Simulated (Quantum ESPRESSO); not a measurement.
Field gradients of AlTlO2 from a PBE PAW density (pw.x of a modified build of Quantum ESPRESSO, JTH datasets) with the all-electron reconstruction of Petrilli and co-workers, 22.5 Ha, k-mesh 5×5×5 through Γ:

```
AlTlO2
1.0
    0.00000     4.06293     4.00229
    4.06293     0.00000     4.00229
    4.06293     4.06293     0.00000
Al Tl O
2 2 4
Cartesian
  2.03147   2.03147   2.00115
  0.00000   0.00000   0.00000
  6.09440   6.09440   6.00344
  4.06293   4.06293   4.00229
  1.01573   1.01573   1.00057
  1.01573   3.04720   3.00172
  3.04720   3.04720   1.00057
  3.04720   1.01573   3.00172
```
The cell was made here from a computed Materials Project entry: strained by -1 % along the cube axis and by +0.5 % across it, atoms relaxed (PBE without dispersion, pw.x of Quantum ESPRESSO, symmetry kept). The parent is AlTlO2 in Fd-3m; whether this form has been observed was not checked. Stability against distortions was not tested.

Vzz is the sum of three terms, each taken along its main axis: the smooth valence density, the ions (nucleus and frozen core) with the augmentation charges of all other spheres, and the all-electron minus smooth density in the atom's own sphere. The split hangs on the datasets.  Cores are frozen. Against all-electron runs on small test molecules, this scheme's |Vzz| missed by −2 to +6 % on O. Tl had no test against all-electron runs. Spin–orbit coupling is left out, a limit on Tl.

```
site                  smooth valence density  ions and other spheres  own sphere  Vzz (a.u.)
--------------------  ----------------------  ----------------------  ----------  ----------
Tl (atoms 3, 4)                       -0.003                   0.003         [?]         [?]
O (atoms 5, 6, 7, 8)                  -0.352                   0.418         [?]         [?]
```

**Question.** Complete the blanks.

**Answer.** 
- Tl (atoms 3, 4), own sphere: -0.067
- Tl (atoms 3, 4), Vzz (a.u.): -0.067
- O (atoms 5, 6, 7, 8), own sphere: 0.151
- O (atoms 5, 6, 7, 8), Vzz (a.u.): 0.218
